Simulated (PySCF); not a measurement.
# Computed properties of SiH2I2, SMILES I[SiH2]I

SiH2I2, SMILES I[SiH2]I. The structure is a stationary point at PBE0-D3(BJ)/def2-SVP. The isomer is the one that the SMILES or the coordinates give; other isomers of the formula were not compared. The def2 effective core potentials stand for the cores of I; spin–orbit coupling is left out. Other conformers were not sampled. All values are computed for the isolated molecule unless a solvent is named; none is compared with measurement here.

**Structure.** The optimised structure has C2v symmetry. All 9 harmonic modes at PBE0-D3(BJ)/def2-SVP (PySCF) are real, so it is a minimum. With heavy atoms numbered as in [SiH2:1]([I:2])[I:3], the shortest bond between them is Si1–I2 at 2.440 Å and the longest Si1–I3 at 2.440 Å.

**Vibrations.** The strongest infrared lines (harmonic, unscaled, degenerate partners summed) lie at 798 cm⁻¹ (352 km/mol, H 93 %), 914 cm⁻¹ (126 km/mol, H 96 %), 404 cm⁻¹ (86 km/mol, Si 80 %, I 15 %). The softest mode is at 85 cm⁻¹ and the zero-point energy is 11.8 kcal/mol.

**Electronic structure.** M06-2X/def2-TZVPD (PySCF) places the frontier levels at -8.86 and -0.90 eV, a gap of 7.96 eV, and gives a dipole moment of 0.99 D and a mean polarisability of 96.9 bohr³.

**Excitations.** TDA-M06-2X/def2-SVPD (PySCF) has S1 at 5.17 eV (240 nm, f = 0.007, weak); the most intense of the 10 singlets computed lies at 7.12 eV (f = 0.06). T1 (TDA) is at 4.68 eV, 0.49 eV under S1. No vertical singlet excitation falls in the visible range (under 3.1 eV).
